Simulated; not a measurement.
**Input and output of a self-consistent single point for CoPdO₂ (R-3m, 4 atoms in the cell) (unnamed code)**

Computed with PBE (plane waves, PAW; the unnamed code).

Input as run:

Input for the unnamed code:
```yaml
# CoPdO2
crystal:
  lattice:
    - [1.442571, 0.832869, 6.003049]
    - [-1.442571, 0.832869, 6.003049]
    - [0.000000, -1.665737, 6.003049]
  atoms:
    - { symbol: Co, position_ang: [0.000000, 0.000000, 9.004573], spin: 3.0 }
    - { symbol: Pd, position_ang: [0.000000, 0.000000, 0.000000] }
    - { symbol: O, position_ang: [0.000000, 0.000001, 15.983586] }
    - { symbol: O, position_ang: [-0.000000, 0.000000, 2.025561] }
basis:
  ecutwfc: 420.0
kpoints:
  mp_grid:
    grid: [13, 13, 13]
hamiltonian:
  xc: pbe
  pseudopotentials:
    kind: paw
magnetization:
  spin_polarized: true
scf:
  occupations:
    method: gaussian
    width: 0.1
output:
  forces: true
  eigenvalues: true
  stress: true
```

Log, with long lists cut:

```
WARN the atoms were moved onto the symmetric positions of the space group found under crystal.symmetry.tolerance 1.0e-5 (fractional …
WARN dft: RAYON_NUM_THREADS=1 ignored (pool sized by the plan → 1); use --threads N
basis.fft_grid_basis auto: the FFT boxes are laid along the combinations [[1, 0, -1], [0, 1, -1], [0, 0, 1]] of the cell's own vectors, 2.885, 2.885 and 6.230 …
Pseudopotentials: kind: paw
Pseudopotential: Co, paw, valence charge 17
Pseudopotential: Pd, paw, valence charge 18
Pseudopotential: O, paw, valence charge 6
Crystal: 4 atoms, lattice volume = 43.275 Å³
Basis set: ecut = 420 eV, 855 PW (Γ), FFT grids on a1−a3, a2−a3, a3, exchange–correlation on 40×40×90 points (8 copies of the dense FFT grid, shifted against one another)
Bands: 30, of which v1, the nominal top of the filled ones, is band 24 counted from 1 (23 counted from 0)
Symmetry: 12 space group operations
Space group: R-3m (ITA 166), of the structure as read, at distance tolerance 3.5e-5 Å
Magnetic group: BNS 166.97 (UNI 1327), of the structure as read, at distance tolerance 3.5e-5 Å
k-points: 231 of 2197
Initial density: superposition of atomic densities (chi_scale 0.1, normalization cell, long waves kept (reshape's long-wave potential 0.33 eV rms))
Starting moments: Σ|m| = 3 μB on 1 of 4 sites
Initial wavefunctions: pseudopotential atomic-orbital guess
Eigensolver: davidson
Functional: x = pbe(κ = 0.804, μ = 0.2195149727645171), c = pbe(β = 0.06672455060314922)
SCF iter   1: F=—  HF=-13231.350418 eV  |F-HF|=—  |Δ(HF+E_count)|=         —  Δρ=2.45e-1 (↑1.15e-1 ↓2.45e-1)  dr2=1.90e1  dr2_m=1.08e1  M=0.363 μB ∫|m|=0.737 μB  β_m=0.30  ethr=3.10e-3  ⟨swp⟩=5.5  Hψ=50258  notcnv=0
Mixer restart at iter 1: flushing history
all-band conjugate gradients solve this SCF's bands
preconditioner: auto → Kerker (q_TF=auto, 2.766 Å⁻¹)
spin=Collinear: Kerker preconditioning applied to the charge; magnetization (m = ρ↑ − ρ↓) channel mixes plain (no charge-response kernel on spin).
SCF iter   2: F=—  HF=-13232.657437 eV  |F-HF|=—  |Δ(HF+E_count)|=    1.31e0  Δρ=1.56e-1 (↑1.46e-1 ↓1.56e-1)  dr2=1.76e0  dr2_m=8.32e0  M=0.071 μB ∫|m|=0.334 μB  β_m=0.60  ethr=3.10e-3  ⟨swp⟩=2.7  Hψ=31329  notcnv=0  defer=688
   [... lines left out ...]
SCF iter  11: F=—  HF=-13232.276940 eV  |F-HF|=—  |Δ(HF+E_count)|=   3.17e-7  Δρ=2.96e-5 (↑2.67e-5 ↓2.96e-5)  dr2=1.32e-6  dr2_m=1.18e-8  M=-0.000 μB ∫|m|=0.000 μB  β_m=0.95  ethr=5.81e-9  ⟨swp⟩=2.3  Hψ=20739  notcnv=0  defer=694
SCF iter  12: F=—  HF=-13232.276940 eV  |F-HF|=—  |Δ(HF+E_count)|=   1.21e-8  Δρ=8.97e-6 (↑8.97e-6 ↓6.55e-6)  dr2=1.09e-7  dr2_m=3.21e-9  M=-0.000 μB ∫|m|=0.000 μB  β_m=0.98  ethr=2.81e-9  ⟨swp⟩=1.7  Hψ=14244  notcnv=0  defer=694
SCF iter  13: F=—  HF=-13232.276940 eV  |F-HF|=—  |Δ(HF+E_count)|=   7.32e-9  Δρ=2.19e-6 (↑1.12e-6 ↓2.19e-6)  dr2=9.32e-9  dr2_m=1.64e-10  M=-0.000 μB ∫|m|=0.000 μB  β_m=0.96  ethr=2.31e-10  ⟨swp⟩=2.1  Hψ=15743  notcnv=0  defer=694
SCF iter  14: F=-13232.276940 eV  HF=-13232.276940 eV  |F-HF|=2.42e-10  |Δ(HF+E_count)|=  7.55e-10  Δρ=7.39e-7 (↑6.88e-7 ↓7.39e-7)  dr2=6.54e-10  dr2_m=1.54e-11  M=-0.000 μB ∫|m|=0.000 μB  ethr=1.98e-11  ⟨swp⟩=7.8  Hψ=45759  notcnv=0
SCF 1 converged in 14 iterations: F = -13232.276940 eV  dr2 = 6.54e-10
WARN: the starting moments were not kept: the SCF closed with an absolute magnetisation of 5.6e-6 μB, where they sum to 3 μB in size (1 site) …
SCF converged after 14 iterations
Magnetization: -0.0000 μB (23.5000 up, 23.5000 down)
Absolute magnetization: 0.0000 μB (∫|ρ↑−ρ↓|, with the PAW one-centre terms)
Spin contamination: 0.0000 ħ² per cell (⟨S²⟩ above its minimum at these occupations)
Per-site moments (μB) at R_I (Å): [(1.5298425428436845e-6, 0.7963692471550669), (-2.010877887207785e-6, 0.835543912500001), (-6.2150699633379e-7, 0.7963692471550673), (-6.215069963050914e-7, 0.7963692471550669)]
Free energy (F): -13232.276940 eV
Harris-Foulkes:  -13232.276940 eV  (|F-HF|=2.42e-10)
Internal energy: -13232.270367 eV  (E = F + TS)
E sigma→0 (E₀):  -13232.273654 eV
Entropy (-TS):   -0.006574 eV (-1.643 meV/atom)
Fermi energy:    13.700740 eV
--- Per-component energies (eV) ---
  E_band       = -532.932277
  E_kinetic    = 1309.217065
  E_local      = -6158.380723  (includes V_loc(G=0)·N_el)
  E_nonlocal   = 768.228748
  E_hartree    = 2515.371979
  E_xc         = -471.891032
  E_vxc        = -600.751677  (∫ρ·V_xc dr)
  E_paw        = -5577.860124  (= ΣΔE_a)
  E_vpaw       = -881.993626  (= ΣTr[D̂ρ^β])
  E_aug_tail   = 0.005030  (compensation charges beyond the density's cutoff)
  E_ewald      = -5616.961309
  E_smearing   = -0.006574  (= −TS)
  E_closure    = 0.000000  (closes the sum)
  Σ components = -13232.276940   (vs F -13232.276940, Δ=0.00e0)
--- Forces (eV/Å), atoms counted from 1 ---
   [... lines left out ...]
--- Stress (GPa, compression-positive) ---
       -4.828896       0.000000       0.000000
        0.000000      -4.828896      -0.000000
        0.000000      -0.000000      -6.171654
  P = ⅓ Tr σ = -5.2765 GPa (-52.765 kbar)
  The stress holds the Pulay correction. Without it, at fixed plane waves, as pw.x and ABINIT print it: P = -5.9391 GPa
--- Band table (eV; the first three rows and the last of 462) ---
  k-point 0 ↑: bands = ["-81.6187", "-70.5543", "-44.9029", "-44.9029", "-44.8415", "-36.6454", "-35.9985", "-35.9985", "-6.8275", "-5.0651", "5.6069", "7.9819", "7.9819", "9.0126", "10.0463", "11.0822", "11.0822", "11.3868", "11.3868", "12.1726", [...]
  k-point 1 ↑: bands = ["-81.6184", "-70.5532", "-44.9062", "-44.9037", "-44.8409", "-36.6442", "-36.0091", "-36.0012", "-6.7640", "-5.0609", "5.6796", "7.8198", "8.0152", "9.1227", "10.1941", "10.7340", "10.8753", "11.3417", "11.4977", "12.1125", [...]
  k-point 2 ↑: bands = ["-81.6175", "-70.5503", "-44.9156", "-44.9059", "-44.8395", "-36.6406", "-36.0384", "-36.0085", "-6.5823", "-5.0511", "5.8831", "7.4867", "8.1082", "9.2592", "10.0976", "10.4774", "10.4992", "11.2454", "11.7817", "11.8814", [...]
  k-point 230 ↓: bands = ["-81.6183", "-70.5532", "-44.9062", "-44.9037", "-44.8409", "-36.6441", "-36.0091", "-36.0012", "-6.6193", "-5.2848", "6.8098", "7.6412", "8.1182", "8.6342", "9.2826", "10.1601", "10.3739", "11.3338", "11.4930", "12.2809", [...]
```

The run converged in 14 iterations.

The starting cell comes from a database of computed structures (which also holds hypothetical and non-ambient phases and stackings), without a prior relaxation at this level. Its lattice was rescaled by a random factor within 2.5 % of one. The starting moments vanished: the run ended non-magnetic, which need not be the lowest state. The program warned that a starting moment was not kept. With a pressure of about -5 GPa the cell is away from its equilibrium volume at this level. The unnamed code's pressure includes its estimate of the finite-basis (Pulay) stress. Without the estimate this run gives -5.94 GPa.
